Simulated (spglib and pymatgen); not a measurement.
Cu3B5Pt9 in P-62m

Space group P-62m (No. 189); a = 9.0462 Å, b = 9.0462 Å, c = 2.9604 Å, α = 90.00°, β = 90.00°, γ = 120.00°

| atom | site | symmetry | x | y | z |
|---|---|---|---|---|---|
| Cu | 3f | m2m | 0.0000 | 0.4578 | 0.0000 |
| B | 3g | m2m | 0.1887 | 0.1887 | 0.5000 |
| B | 2c | -6.. | 0.3333 | 0.6667 | 0.0000 |
| Pt | 6k | m.. | 0.2657 | 0.4618 | 0.5000 |
| Pt | 3f | m2m | 0.0000 | 0.1770 | 0.0000 |

Task: Generate every atomic position in the conventional cell.

Result: 17 atoms, in fractional coordinates:

```csv
atom,x,y,z
Cu,0.0000,0.4578,0.0000
Cu,0.4578,0.0000,0.0000
Cu,0.5422,0.5422,0.0000
B,0.0000,0.8113,0.5000
B,0.1887,0.1887,0.5000
B,0.8113,0.0000,0.5000
B,0.3333,0.6667,0.0000
B,0.6667,0.3333,0.0000
Pt,0.1961,0.7343,0.5000
Pt,0.2657,0.4618,0.5000
Pt,0.4618,0.2657,0.5000
Pt,0.5382,0.8039,0.5000
Pt,0.7343,0.1961,0.5000
Pt,0.8039,0.5382,0.5000
Pt,0.0000,0.1770,0.0000
Pt,0.1770,0.0000,0.0000
Pt,0.8230,0.8230,0.0000
```

Structure: Materials Project mp-1105186, relaxed with DFT. Analysis: spglib and pymatgen, 0.01 Å.
